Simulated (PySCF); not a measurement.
Stepwise substitution at one centre (Si Br-OH). Gas-phase values, no solvent. One relaxed conformer stands for each flexible species; it need not be the lowest. Strings in code marks are SMILES.

The numbers are results of PySCF 2.14.0 with PBE0-D4/def2-TZVP, not measurements. Excitations are Tamm–Dancoff values on a coarser integration grid. The basis has no diffuse functions, so Rydberg states are missing or too high.

```tsv
species	S1–T1 gap (TDA) (eV)	HOMO–LUMO gap (eV)	S1 oscillator strength
0 of 4 Br replaced by OH (`Br[Si](Br)(Br)Br`)	–	7.05	0.000
1 of 4 Br replaced by OH (`O[Si](Br)(Br)Br` (H–O–Si–Br torsion 180°))	0.42	[?]	[?]
2 of 4 Br replaced by OH (`Br[Si](O)(Br)O` (H–O–Si–Br torsion -66°, Br–Si–O–H torsion -46°))	[?]	8.24	0.025
3 of 4 Br replaced by OH (`O[Si](O)(O)Br`)	0.37	8.84	0.028
4 of 4 Br replaced by OH (`O[Si](O)(O)O`)	0.34	9.60	0.009
```

Q: What belongs in the gaps?

A: 
- 1 of 4 Br replaced by OH (`O[Si](Br)(Br)Br` (H–O–Si–Br torsion 180°)), HOMO–LUMO gap (eV): 7.55
- 1 of 4 Br replaced by OH (`O[Si](Br)(Br)Br` (H–O–Si–Br torsion 180°)), S1 oscillator strength: 0.000
- 2 of 4 Br replaced by OH (`Br[Si](O)(Br)O` (H–O–Si–Br torsion -66°, Br–Si–O–H torsion -46°)), S1–T1 gap (TDA) (eV): 0.52
